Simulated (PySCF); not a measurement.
Constitutional and geometric isomers with formula C3H4O. Isolated molecules, 0 K electronic values unless said otherwise. One relaxed conformer stands for each flexible species; it need not be the lowest. Strings in code marks are SMILES.

All values below come from PBE-D3(BJ)/def2-TZVP run with PySCF. Delta-SCF ions had no search for a lower state. 

```
species                           HOMO (eV)  vertical ionisation energy (Delta-SCF) (eV)  LUMO (eV)
--------------------------------  ---------  -------------------------------------------  ---------
`O=C1CC1`                               [?]                                         9.27      -2.17
`CC=C=O`                              -5.40                                         8.91      -2.06
`C=C=CO`                              -5.43                                         8.83      -1.41
`O1C(=C)C1`                           -5.78                                         9.31      -0.39
`C1[C@@H]2O[C@H]12`                   -5.22                                         9.01          –
`CC#CO`                                 [?]                                         8.98      -0.41
`C(CO)#C`                             -6.48                                         9.83        [?]
`C=CC=O` (C–C–C–O torsion 180°)       -5.96                                          [?]      -3.02
`OC1=CC1` (H–O–C–C torsion 180°)        [?]                                          [?]      -0.14
`C(#C)OC`                               [?]                                         9.30          –
`OC1C=C1` (H–O–C–C torsion 114°)      -5.81                                         9.52      -1.11
```

Fill in the missing entries.


- `O=C1CC1`, HOMO (eV): -5.53
- `CC#CO`, HOMO (eV): -5.42
- `C(CO)#C`, LUMO (eV): -0.78
- `C=CC=O` (C–C–C–O torsion 180°), vertical ionisation energy (Delta-SCF) (eV): 9.78
- `OC1=CC1` (H–O–C–C torsion 180°), HOMO (eV): -5.35
- `OC1=CC1` (H–O–C–C torsion 180°), vertical ionisation energy (Delta-SCF) (eV): 8.78
- `C(#C)OC`, HOMO (eV): -5.73
